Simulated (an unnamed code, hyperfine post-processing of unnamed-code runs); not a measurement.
# Li2VOF3: working out a paramagnetic 7Li shift

A spin-polarised calculation (DFT, PBEsol+U, plane-wave PAW, default files (PAW set soft_2), collinear spin, scalar-relativistic; the unnamed code) with all V moments parallel (S = 1 each) puts a spin density ρ↑ − ρ↓ of 0.00757 e/Å³, counted along the moments, at one Li nucleus (6 V through links of 120 to 125° (6)). Take g = 2, spin-only moments and Θ = 0 K (a pure Curie law); γ/2π of 7Li is 16.5483 MHz/T.

**Task.** Find the contact field, the hyperfine constant and the contact shift at 320 K and 400 K, supposing that the crystal is a paramagnet with these local moments at both.

1. A spin density ρ_s carries a moment density μB ρ_s, and the contact field is B_c = (2μ₀/3) μB ρ_s. For 1 e/Å³ that is 7.769 T, so B_c = 0.05881 T.

2. With H = A S·I summed over the ions, A = γB_c/(2πS) = 16.5483 × 0.05881 / 1 = 0.973 MHz.

3. In a field B0 the paramagnet reaches only a fraction of saturation, M/M_sat = g μB (S + 1) B0 / [3 k_B (T − Θ)]. At 320 K this is 2.7988e-03 per tesla, or 1.97 % at 7.05 T.

4. The shift is that fraction of B_c over B0, so B0 drops out: δ = 0.05881 × 2.7988e-03 × 10⁶ = 165 ppm at 320 K.

5. At 400 K it scales by (320 − Θ)/(400 − Θ) = 0.800, to 132 ppm.

6. The sign says that the spin at the nucleus is parallel to the V moments, as where half-filled orbitals delocalise onto the site. Over this level and the 1 other of the session's ladder with the same moment and an open gap (any hybrids aside), the field runs from 0.0588 to 0.0717 T. Spin flips in this cell gave a rough Θ of 118 K, not relied on, which would scale the first shift by 1.59. Orbital and pseudocontact parts are not included.

Measured cost of this study's runs, whether or not they are used above (unnamed code, Li2VOF3, 14 atoms), all on 4 threads of Arm Neoverse V2, shared host:

| run | level | k-mesh | cutoff | runs | wall time |
| --- | --- | --- | --- | --- | --- |
| relaxation of atoms and fields at the nuclei | PBEsol+U, spin-polarised | 4×4×4 | 420 eV | 1 | 37 s |
| SCF and fields at the nuclei | PBEsol+U, spin-polarised | 5×5×5 | 420 eV | 2 | 29 to 44 s each |
| SCF and fields at the nuclei | r2SCAN, spin-polarised | 5×5×5 | 500 eV | 1 | 52 s |
| SCF and fields at the nuclei | PBEsol, spin-polarised | 5×5×5 | 420 eV | 1 | 16 s |
| SCF and fields at the nuclei (altered settings) | PBEsol+U, spin-polarised | 5×5×5 | 420 eV | 2 | 30 to 51 s each |

[Hosts, paths, dates, database ids (printed as entryN), source tags and the programs' standing remarks are cut or masked in the printed files.]
